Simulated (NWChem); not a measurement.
Isomers of C3H4ClF, each optimised at B3LYP/6-31G* with NWChem, gas phase unless a solvent is named. Pople sets run with spherical d functions. Relative energies count from the lowest isomer at each level and are electronic, without zero-point energy, on those geometries.

A: Cl/C=C(\C)F
B: C/C(Cl)=C\F
C: C/C=C(\F)Cl
D: FC1(Cl)CC1

```csv
quantity,A,B,C,D
"relative energy, PBE/def2-SVP (kcal/mol)",0.0,1.8,0.5,9.2
"relative energy, TPSSh/def2-SVP (kcal/mol)",0.0,1.6,1.1,8.9
"dipole (D), B3LYP/6-31G*",…,0.59,1.77,2.24
```

What belongs in the gaps?


- dipole (D), B3LYP/6-31G*, A: 1.02
